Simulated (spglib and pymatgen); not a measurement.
CrAgSnSe4 in Imma

Space group Imma (No. 74); a = 7.7928 Å, b = 7.9619 Å, c = 11.0980 Å, α = 90.00°, β = 90.00°, γ = 90.00°

```csv
atom,site,symmetry,x,y,z
Cr,4c,.2/m.,0.2500,0.2500,0.2500
Ag,4e,mm2,0.0000,0.2500,0.6325
Sn,4a,2/m..,0.0000,0.0000,0.0000
Se,8i,.m.,0.2418,0.2500,0.0201
Se,8h,m..,0.0000,0.0359,0.2469
```

In the conventional cell, repeated periodically, the Sn atom at (0.0000, 0.0000, 0.0000) of the first cell is removed; no atom relaxes.

Task: Give the symmetry of the changed crystal and its independent sites.

Result: Monoclinic, point group 2/m (order 4, from 8), Pearson symbol mP27. (No energy is implied.) Sites in one of the equivalent settings:

Space group P2/m (No. 10); a = 7.962 Å, b = 7.793 Å, c = 11.098 Å, α = β = γ = 90.00°

| atom | site | symmetry | x | y | z |
|---|---|---|---|---|---|
| Cr | 4o | 1 | 0.2500 | 0.2500 | 0.2500 |
| Ag | 2m | m | 0.2500 | 0.0000 | 0.6325 |
| Sn | 1f | 2/m | 0.0000 | 0.5000 | 0.5000 |
| Se | 4o | 1 | 0.2500 | 0.2582 | 0.4799 |
| Se | 2m | m | 0.0359 | 0.0000 | 0.2469 |
| Se | 2n | m | 0.0359 | 0.5000 | 0.2531 |
| Ag | 2n | m | 0.7500 | 0.5000 | 0.1325 |
| Sn | 1d | 2/m | 0.5000 | 0.0000 | 0.0000 |
| Sn | 1h | 2/m | 0.5000 | 0.5000 | 0.5000 |
| Se | 4o | 1 | 0.2500 | 0.2418 | 0.0201 |
| Se | 2n | m | 0.4641 | 0.5000 | 0.2531 |
| Se | 2m | m | 0.4641 | 0.0000 | 0.2469 |

Structure: Materials Project mp-1226303, relaxed with DFT. Worked out with spglib and pymatgen to 0.01 Å.
